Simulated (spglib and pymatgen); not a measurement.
Simulated powder pattern, Cu Kα, λ = 1.54184 Å (kinematic, ideal powder, no thermal factors, no anomalous dispersion; the 14 strongest lines at most, above 1 %, up to 2θ = 90°):

```
2θ (°)  I/Imax (%)
------  ----------
25.42           27
25.50           45
26.98           54
27.08          100
27.31           77
27.83           54
30.49           30
30.54           18
35.98           53
41.53           45
44.21           41
45.44           17
52.56           17
52.75           25
```

Task: To which candidate does the pattern belong?
A) La5S4NO2, C2/m (No. 12), a = 15.7411 Å, b = 4.0971 Å, c = 16.8354 Å, α = γ = 90.00°, β = 101.09°
B) La2C2N4O, C2/c (No. 15), a = 13.5780 Å, b = 6.2807 Å, c = 6.1407 Å, α = γ = 90.00°, β = 104.75°
C) La4MnS6O, P6₃mc (No. 186), a = b = 9.5081 Å, c = 6.8659 Å, α = β = 90.00°, γ = 120.00°
D) LaSClO4, P2₁/c (No. 14), a = 6.8249 Å, b = 8.2270 Å, c = 8.7351 Å, α = γ = 90.00°, β = 113.84°

Result: A, La5S4NO2, C2/m (No. 12), a = 15.7411 Å, b = 4.0971 Å, c = 16.8354 Å, α = γ = 90.00°, β = 101.09°

Other candidates: La2C2N4O, DFT-relaxed, Materials Project mp-560490; La4MnS6O, DFT-relaxed, Materials Project mp-18292; LaSClO4, DFT-relaxed, Materials Project mp-559820.

Structure: Materials Project mp-1019896, relaxed with DFT. Worked out with spglib and pymatgen to 0.01 Å.
